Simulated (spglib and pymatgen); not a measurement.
Space group Pnma (No. 62); a = 5.6774 Å, b = 3.3632 Å, c = 10.7623 Å, α = β = γ = 90.00°

```
atom  site  symmetry       x       y       z
----  ----  --------  ------  ------  ------
Er      4c       .m.  0.0853  0.2500  0.1375
Mo      4c       .m.  0.0988  0.7500  0.3907
C       4c       .m.  0.1592  0.2500  0.7531
C       4c       .m.  0.2276  0.2500  0.4865
```

Task: Generate every atomic position in the conventional cell.

Result: 16 atoms, in fractional coordinates:

```tsv
atom	x	y	z
Er	0.0853	0.2500	0.1375
Er	0.4147	0.7500	0.6375
Er	0.5853	0.2500	0.3625
Er	0.9147	0.7500	0.8625
Mo	0.0988	0.7500	0.3907
Mo	0.4012	0.2500	0.8907
Mo	0.5988	0.7500	0.1093
Mo	0.9012	0.2500	0.6093
C	0.1592	0.2500	0.7531
C	0.3408	0.7500	0.2531
C	0.6592	0.2500	0.7469
C	0.8408	0.7500	0.2469
C	0.2276	0.2500	0.4865
C	0.2724	0.7500	0.9865
C	0.7276	0.2500	0.0135
C	0.7724	0.7500	0.5135
```

Structure: Materials Project mp-1188769, relaxed with DFT. By spglib and pymatgen, symprec 0.01 Å.
